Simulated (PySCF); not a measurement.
Job for PySCF: D3(BJ) and D4 dispersion corrections on C2H6O2 (SMILES OCCO), a point of a torsion scan.

```python
from pyscf import gto
from pyscf.dispersion import dftd3, dftd4

mol = gto.M(
    atom='''
    O     1.46822092   -0.28438685    0.64178468
    C     0.58372991    0.63344610    0.04301183
    C    -0.76347960   -0.00464142   -0.36530898
    O    -1.86895337    0.58573777    0.26871823
    H     1.73159945   -0.94206873   -0.01057808
    H     0.40151749    1.40089570    0.79985664
    H     1.05811419    1.11487765   -0.82111309
    H    -0.94602393    0.12152632   -1.43447934
    H    -0.72237076   -1.08173793   -0.14215358
    H    -1.77028489    0.48326350    1.22242814
    ''',
    basis='def2-svp',
    charge=0, spin=0, verbose=0, max_memory=1800)
d3, d4 = {}, {}
for xc in ['hf', 'pbe', 'blyp', 'revpbe', 'tpss', 'r2scan', 'b3lyp', 'pbe0', 'bhlyp', 'camb3lyp', 'b2plyp']:
    d3[xc] = float(dftd3.DFTD3Dispersion(mol, xc=xc, version='d3bj', atm=False).get_dispersion()['energy'])
    print(f'D3(BJ) {xc:10s} {d3[xc]:14.8f} Eh')
for xc in ['hf', 'pbe', 'blyp', 'revpbe', 'tpss', 'r2scan', 'b3lyp', 'pbe0', 'bhlyp', 'camb3lyp', 'b2plyp']:
    d4[xc] = float(dftd4.DFTD4Dispersion(mol, xc={'camb3lyp': 'cam-b3lyp'}.get(xc, xc), atm=True).get_dispersion()['energy'])
    print(f'D4     {xc:10s} {d4[xc]:14.8f} Eh')
```

The log:

```
D3(BJ) hf            -0.04493733 Eh
D3(BJ) pbe           -0.00537987 Eh
D3(BJ) blyp          -0.01097180 Eh
D3(BJ) revpbe        -0.01442338 Eh
D3(BJ) tpss          -0.00654499 Eh
D3(BJ) r2scan        -0.00142348 Eh
D3(BJ) b3lyp         -0.00885730 Eh
D3(BJ) pbe0          -0.00441720 Eh
D3(BJ) bhlyp         -0.00656879 Eh
D3(BJ) camb3lyp      -0.00366734 Eh
D3(BJ) b2plyp        -0.00385292 Eh
D4     hf            -0.01921360 Eh
D4     pbe           -0.00471873 Eh
D4     blyp          -0.01080690 Eh
D4     revpbe        -0.01784606 Eh
D4     tpss          -0.00640451 Eh
D4     r2scan        -0.00118244 Eh
D4     b3lyp         -0.00749711 Eh
D4     pbe0          -0.00389687 Eh
D4     bhlyp         -0.00490723 Eh
D4     camb3lyp      -0.00382920 Eh
D4     b2plyp        -0.00327898 Eh
```

The run finished.

Cost: very roughly 0.03 core-seconds.
